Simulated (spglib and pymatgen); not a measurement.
Simulated powder pattern, Cu Kα, λ = 1.54184 Å (kinematic, ideal powder, no thermal factors, no anomalous dispersion; the 14 strongest lines at most, above 1 %, up to 2θ = 90°):

```json
[
 {"2θ (°)": "37.02", "I/Imax (%)": "57"},
 {"2θ (°)": "37.27", "I/Imax (%)": "71"},
 {"2θ (°)": "38.67", "I/Imax (%)": "16"},
 {"2θ (°)": "38.82", "I/Imax (%)": "100"},
 {"2θ (°)": "39.27", "I/Imax (%)": "54"},
 {"2θ (°)": "39.99", "I/Imax (%)": "31"},
 {"2θ (°)": "40.44", "I/Imax (%)": "44"},
 {"2θ (°)": "40.79", "I/Imax (%)": "58"},
 {"2θ (°)": "43.24", "I/Imax (%)": "24"},
 {"2θ (°)": "44.12", "I/Imax (%)": "32"},
 {"2θ (°)": "45.68", "I/Imax (%)": "18"},
 {"2θ (°)": "46.00", "I/Imax (%)": "34"},
 {"2θ (°)": "47.26", "I/Imax (%)": "25"},
 {"2θ (°)": "56.03", "I/Imax (%)": "42"}
]
```

Problem. To which candidate does the pattern belong?
A) SrTiO3, I4/mcm (No. 140), a = b = 5.5316 Å, c = 7.8294 Å, α = β = γ = 90.00°
B) TiP4W3, Pm (No. 6), a = 5.7523 Å, b = 3.2802 Å, c = 6.2991 Å, α = γ = 90.00°, β = 90.19°
C) Li2TiO3, Immm (No. 71), a = 2.9474 Å, b = 3.9873 Å, c = 9.0733 Å, α = β = γ = 90.00°
D) Ti6P2O, C2/m (No. 12), a = 9.8403 Å, b = 3.2826 Å, c = 7.6955 Å, α = γ = 90.00°, β = 91.22°

Solution. D, Ti6P2O, C2/m (No. 12), a = 9.8403 Å, b = 3.2826 Å, c = 7.6955 Å, α = γ = 90.00°, β = 91.22°

Other candidates: SrTiO3, DFT-relaxed, Materials Project mp-551830; TiP4W3, DFT-relaxed, Materials Project mp-1216739; Li2TiO3, DFT-relaxed, Materials Project mp-1222656.

Structure: Materials Project mp-1217052, relaxed with DFT. By spglib and pymatgen, symprec 0.01 Å.
